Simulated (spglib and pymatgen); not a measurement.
## TbYNi4(B2C)2 in P4/mmm

Space group P4/mmm (No. 123); a = b = 3.5394 Å, c = 10.4554 Å, α = β = γ = 90.00°

```json
[
 {"atom": "Tb", "site": "1b", "symmetry": "4/mmm", "x": "0.0000", "y": "0.0000", "z": "0.5000"},
 {"atom": "Y", "site": "1c", "symmetry": "4/mmm", "x": "0.5000", "y": "0.5000", "z": "0.0000"},
 {"atom": "Ni", "site": "4i", "symmetry": "2mm.", "x": "0.0000", "y": "0.5000", "z": "0.2500"},
 {"atom": "B", "site": "2h", "symmetry": "4mm", "x": "0.5000", "y": "0.5000", "z": "0.3575"},
 {"atom": "B", "site": "2g", "symmetry": "4mm", "x": "0.0000", "y": "0.0000", "z": "0.1425"},
 {"atom": "C", "site": "1a", "symmetry": "4/mmm", "x": "0.0000", "y": "0.0000", "z": "0.0000"},
 {"atom": "C", "site": "1d", "symmetry": "4/mmm", "x": "0.5000", "y": "0.5000", "z": "0.5000"}
]
```

Problem. How many optical modes are there at Γ, of which symmetry, and which show in IR and Raman spectra?

Solution. Point group 4/mmm, 12 atoms in the primitive cell, 36 modes. Γ = 3A1g + B1g + 4Eg + 7A2u + B2u + 8Eu. Acoustic: A2u + Eu. IR active: 6A2u + 7Eu. Raman active: 3A1g + B1g + 4Eg. Silent: B2u. (Labels as in phonopy's character tables, standard setting.)…

The structure is the DFT-relaxed one (GGA, GGA+U or r2SCAN) of Materials Project entry mp-1217431. (spglib and pymatgen; tolerance 0.01 Å.)
